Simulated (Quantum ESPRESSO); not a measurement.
# Input and output of a self-consistent single point for MgAu3 (P1, 8 atoms in the cell) (Quantum ESPRESSO)

Computed with LDA (PZ), GBRV 1.5 ultrasoft (LDA) pseudopotentials (plane waves; Quantum ESPRESSO).

Input as run:

```fortran
&control
   calculation = 'scf',
   prefix = 'MgAu3',
   outdir = './tmp/',
   pseudo_dir = './',
   tprnfor = .true.,
   tstress = .true.,
/
&system
   ibrav = 0,
   nat = 8,
   ntyp = 2,
   ecutwfc = 40,
   ecutrho = 320,
   occupations = 'smearing',
   smearing = 'methfessel-paxton',
   degauss = 0.0073499,
/
&electrons
   conv_thr = 1.0e-11,
/
ATOMIC_SPECIES
Mg    24.3050  mg_lda_v1.4.uspp.F.UPF
Au   196.9666  au_lda_v1.uspp.F.UPF
CELL_PARAMETERS angstrom
   5.78875000     0.00000000     0.00000000
  -2.89437500     5.01320500     0.00000000
   0.00000000     0.00000000     4.77569000
ATOMIC_POSITIONS angstrom
Mg    2.90488737    1.67911286    1.21232801
Mg   -0.00111723    3.32232114    3.57813798
Au   -0.02279031    1.65962151    1.19755680
Au    2.87898271    3.31626519    3.57028197
Au    4.32457541    0.86374013    3.61817258
Au   -1.42180383    4.17149791    1.16958558
Au    1.45599508    4.19435311    1.19684522
Au    1.45877079    0.84590816    3.55985663
K_POINTS automatic
7 7 7  0 0 0
```

The program printed (abridged):

```
     G-vector sticks info
     --------------------
     sticks:   dense  smooth     PW     G-vecs:    dense   smooth      PW
     Sum        2647    1309    379                90405    31981    4969

     bravais-lattice index     =            0
     lattice parameter (alat)  =      10.9392  a.u.
     unit-cell volume          =     935.2613 (a.u.)^3
     number of atoms/cell      =            8
     number of atomic types    =            2
     number of electrons       =        86.00
     number of Kohn-Sham states=           52
     kinetic-energy cutoff     =      40.0000  Ry
     charge density cutoff     =     320.0000  Ry
     scf convergence threshold =      1.0E-11
     mixing beta               =       0.7000
     number of iterations used =            8  plain     mixing
     Exchange-correlation= SLA  PZ   NOGX NOGC
                           (   1   1   0   0   0   0   0)

     crystal axes: (cart. coord. in units of alat)
               a(1) = (   1.000000   0.000000   0.000000 )
               a(2) = (  -0.500000   0.866025   0.000000 )
               a(3) = (   0.000000   0.000000   0.824995 )

     reciprocal axes: (cart. coord. in units 2 pi/alat)
               b(1) = (  1.000000  0.577350 -0.000000 )
               b(2) = (  0.000000  1.154700  0.000000 )
               b(3) = (  0.000000 -0.000000  1.212129 )

     ./mg_lda_v1.4.uspp.F.UPF
     Pseudo is Ultrasoft, Zval = 10.0
     Using radial grid of  821 points,  7 beta functions with:
     Q(r) pseudized with  8 coefficients,  rinner =    1.200   1.200   1.200
                                                       1.200   1.200

     ./au_lda_v1.uspp.F.UPF
     Pseudo is Ultrasoft + core correction, Zval = 11.0
     Using radial grid of  985 points,  7 beta functions with:
     Q(r) pseudized with  6 coefficients,  rinner =    1.900   1.900   1.900
                                                       1.900   1.900   1.900
                                                       1.900

     atomic species   valence    mass     pseudopotential
     Mg               10.00    24.30500     Mg( 1.00)
     Au               11.00   196.96660     Au( 1.00)

     No symmetry found

   Cartesian axes

     site n.     atom                  positions (alat units)
         1        Mg     tau(   1) = (   0.5018160   0.2900648   0.2094283  )
         2        Mg     tau(   2) = (  -0.0001930   0.5739272   0.6181193  )
         3        Au     tau(   3) = (  -0.0039370   0.2866977   0.2068766  )
         4        Au     tau(   4) = (   0.4973410   0.5728811   0.6167622  )
         5        Au     tau(   5) = (   0.7470655   0.1492101   0.6250352  )
         6        Au     tau(   6) = (  -0.2456150   0.7206215   0.2020446  )
         7        Au     tau(   7) = (   0.2515215   0.7245697   0.2067537  )
         8        Au     tau(   8) = (   0.2520010   0.1461297   0.6149612  )

     number of k points=   172  Methfessel-Paxton smearing, width (Ry)=  0.0073

     Number of k-points >= 100: set verbosity='high' to print them.

     Dense  grid:    90405 G-vectors     FFT dimensions: (  64,  64,  54)

     Smooth grid:    31981 G-vectors     FFT dimensions: (  45,  45,  40)

     Initial potential from superposition of free atoms

     starting charge      85.3991, renormalised to      86.0000

     Self-consistent Calculation

     iteration #  1     ecut=    40.00 Ry     beta= 0.70
     Davidson diagonalization with overlap
     ethr =  1.00E-02,  avg # of iterations =  3.0

     total energy              =    -939.37364211 Ry
     estimated scf accuracy    <       1.03242962 Ry

     iteration #  2     ecut=    40.00 Ry     beta= 0.70
     Davidson diagonalization with overlap
     ethr =  1.20E-03,  avg # of iterations =  3.0

     total energy              =    -939.68077314 Ry
     estimated scf accuracy    <       0.99055763 Ry

     iteration #  3     ecut=    40.00 Ry     beta= 0.70
     Davidson diagonalization with overlap
     ethr =  1.15E-03,  avg # of iterations =  2.0

     total energy              =    -939.86254197 Ry
     estimated scf accuracy    <       0.01372392 Ry

   [... 10 blocks of this kind left out ...]

     iteration # 14     ecut=    40.00 Ry     beta= 0.70
     Davidson diagonalization with overlap
     ethr =  3.96E-13,  avg # of iterations =  3.1

     total energy              =    -939.86914248 Ry
     estimated scf accuracy    <          1.5E-11 Ry

     iteration # 15     ecut=    40.00 Ry     beta= 0.70
     Davidson diagonalization with overlap
     ethr =  1.00E-13,  avg # of iterations =  2.0

     End of self-consistent calculation

     Number of k-points >= 100: set verbosity='high' to print the bands.

     the Fermi energy is    13.1288 ev

!    total energy              =    -939.86914248 Ry
     estimated scf accuracy    <          5.0E-12 Ry
     smearing contrib. (-TS)   =       0.00004383 Ry
     internal energy E=F+TS    =    -939.86918631 Ry

     The total energy is F=E-TS. E is the sum of the following terms:
     one-electron contribution =    -131.17400066 Ry
     hartree contribution      =     143.20794424 Ry
     xc contribution           =    -405.46651657 Ry
     ewald contribution        =    -546.43661332 Ry

     convergence has been achieved in  15 iterations

     Forces acting on atoms (cartesian axes, Ry/au):

     atom    1 type  1   force =    -0.00361734   -0.00004549   -0.00194993
     atom    2 type  1   force =     0.00057485    0.00341647   -0.00044873
     atom    3 type  2   force =     0.00689949    0.00477871    0.00087902
     atom    4 type  2   force =     0.00151242    0.00857609    0.00113154
     atom    5 type  2   force =     0.00264953   -0.00678635   -0.00429590
     atom    6 type  2   force =    -0.00107909    0.00095187    0.00118130
     atom    7 type  2   force =    -0.00315262   -0.00596281    0.00121720
     atom    8 type  2   force =    -0.00378724   -0.00492849    0.00228551

     Total force =     0.018527     Total SCF correction =     0.000012

          total   stress  (Ry/bohr**3)                   (kbar)     P=      -70.33
  -0.00049697   0.00000074   0.00000486          -73.11        0.11        0.71
   0.00000074  -0.00049108  -0.00000119            0.11      -72.24       -0.17
   0.00000486  -0.00000119  -0.00044619            0.71       -0.17      -65.64

   JOB DONE.
```

The run converged in 15 iterations.

The starting cell comes from a database of computed structures (which also holds hypothetical and non-ambient phases and stackings), without a prior relaxation at this level. Its atoms were displaced at random from the sites of space group no. 194. With a pressure of about -7 GPa the cell is away from its equilibrium volume at this level.

Cost on one core of a shared machine: roughly 20 min.
